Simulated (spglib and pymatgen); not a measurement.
A powder of Rb₃Sb is cubic.

Simulated powder pattern, Cu Kα, λ = 1.54184 Å (kinematic, ideal powder, no thermal factors, no anomalous dispersion; the 18 strongest lines at most, above 1 %, up to 2θ = 90°):

```
2θ (°)  I/Imax (%)
------  ----------
17.33          1.8
28.48          100
33.53          1.0
40.72           19
50.44           40
58.95           12
66.75           17
74.12          4.2
81.22           20
88.19          2.1
```

Task: Assign Miller indices and find the cell.

Result: With 1/d² = (h² + k² + l²)/a², the values of sin²θ stand in the ratios 3 : 8 : 11 : 16 : 24 : 32 : 40 : 48 : 56 : 64. Centring F, a = 8.863 Å, b = 8.863 Å, c = 8.863 Å, α = 90.00°, β = 90.00°, γ = 90.00°. Lines: 17.33° (111), 28.48° (220), 33.53° (311), 40.72° (400), 50.44° (422), 58.95° (440), 66.75° (620), 74.12° (444), 81.22° (642), 88.19° (800). The structure behind the pattern has space group Fm-3m (No. 225); the lines alone need not fix it.

Coordinates from mp-33018 of the Materials Project (computed, not measured). Worked out with spglib and pymatgen to 0.01 Å.
